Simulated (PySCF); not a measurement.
Gas-phase reaction: 3 B(OH)3 ⇌ B3O3H3 + 3 H2O + 3 O

Energies from PySCF (xtb for GFN2), thermal terms from the rigid-rotor harmonic-oscillator model, ideal gas at 1 bar. † marks an energy on the PBE0/def2-TZVP geometry and frequencies; other levels use their own. MP2 and CCSD(T) freeze the core. 6-31G* has spherical d functions here. Open shells (unrestricted): O (multiplicity 3, electronic degeneracy 9); the rest are closed-shell singlets. GFN2 has no spin-polarisation term. Spin-orbit splitting is ignored; it lowers the true energy and changes the entropy of O. MP2 isn't extrapolated to the basis-set limit; its ΔH°(298 K) is 1888.9 kJ in def2-SVP and 1925.5 kJ in def2-TZVPP. CCSD(T) isn't extrapolated to the basis-set limit; its ΔH°(298 K) is 1778.8 kJ in def2-SVP and 1809.5 kJ in def2-TZVPP. The harmonic model lacks anharmonicity and excited electronic states, which grow with temperature; levels with a mode under 35 cm⁻¹ are left out. Internal rotation in B(OH)3 is treated as a harmonic vibration of one conformer, which makes the entropy rough.

ΔH° and ΔS° at 298 K: CCSD(T)/def2-TZVPP† 1810 kJ, 528 J/K; GFN2-xTB 2711 kJ, 523 J/K; HF/6-31G* 1154 kJ, 531 J/K; MP2/def2-SVP† 1889 kJ, 528 J/K.

**Question.** With the heat capacities included, give log10 K (1 bar) at 600, 800, 1000, 1200, 1600 K from CCSD(T)/def2-TZVPP†, GFN2-xTB, HF/6-31G*, MP2/def2-SVP†.

**Answer.** 
| T (K) | CCSD(T)/def2-TZVPP† | GFN2-xTB | HF/6-31G* | MP2/def2-SVP† |
|---|---|---|---|---|
| 600 | -129.8 | -208.5 | -72.5 | -136.7 |
| 800 | -90.4 | -149.5 | -47.4 | -95.6 |
| 1000 | -66.8 | -114.2 | -32.3 | -71.0 |
| 1200 | -51.1 | -90.6 | -22.3 | -54.6 |
| 1600 | -31.6 | -61.3 | -9.8 | -34.1 |
